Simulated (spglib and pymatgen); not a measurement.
CsBrF6 in R-3

Space group R-3, hexagonal axes (No. 148); a = b = 7.8363 Å, c = 7.9608 Å, α = β = 90.00°, γ = 120.00°

| atom | site | symmetry | x | y | z |
|---|---|---|---|---|---|
| Cs | 3b | -3. | 0.0000 | 0.0000 | 0.5000 |
| Br | 3a | -3. | 0.0000 | 0.0000 | 0.0000 |
| F | 18f | 1 | 0.0559 | 0.2165 | 0.1385 |

All Cs atoms are moved by 0.15 Å along [110], the rest is kept.

Q: Give the symmetry of the changed crystal and its independent sites.

A: Triclinic, point group 1 (order 1, from 6), Pearson symbol aP8. Geometry alone; nothing is said of energy. Sites in one of the equivalent settings:

Space group P1 (No. 1); a = b = c = 5.245 Å, α = β = γ = 96.66°

| atom | site | symmetry | x | y | z |
|---|---|---|---|---|---|
| Cs | 1a | 1 | 0.5191 | 0.5000 | 0.4809 |
| Br | 1a | 1 | 0.0000 | 0.0000 | 0.0000 |
| F | 1a | 1 | 0.8056 | 0.7008 | 0.0780 |
| F | 1a | 1 | 0.1944 | 0.2992 | 0.9220 |
| F | 1a | 1 | 0.0780 | 0.8056 | 0.7008 |
| F | 1a | 1 | 0.9220 | 0.1944 | 0.2992 |
| F | 1a | 1 | 0.7008 | 0.0780 | 0.8056 |
| F | 1a | 1 | 0.2992 | 0.9220 | 0.1944 |

Structure: Materials Project mp-541226, relaxed with DFT. By spglib and pymatgen, symprec 0.01 Å.
